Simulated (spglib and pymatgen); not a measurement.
Space group Cm (No. 8); a = 14.0313 Å, b = 3.4821 Å, c = 5.9589 Å, α = γ = 90.00°, β = 114.08°

```tsv
atom	site	symmetry	x	y	z
Ti	2a	m	0.2512	0.5000	0.7810
Cr	2a	m	0.2483	0.0000	0.2305
Ag	2a	m	0.0009	0.5000	0.5044
S	2a	m	0.1362	0.5000	0.9787
S	2a	m	0.3649	0.0000	0.0238
S	2a	m	0.1491	0.0000	0.4782
S	2a	m	0.3494	0.5000	0.5035
```

Task: Decompose the zone-centre vibrations into irreducible representations and say which are IR or Raman active.

Result: Point group m, 7 atoms in the primitive cell, 21 modes. Γ = 14A' + 7A''. Acoustic: 2A' + A''. IR active: 12A' + 6A''. Raman active: 12A' + 6A''. Silent: none. (Labels as in phonopy's character tables, standard setting.)

The structure is the DFT-relaxed one (GGA, GGA+U or r2SCAN) of Materials Project entry mp-1238875. Worked out with spglib and pymatgen to 0.01 Å.
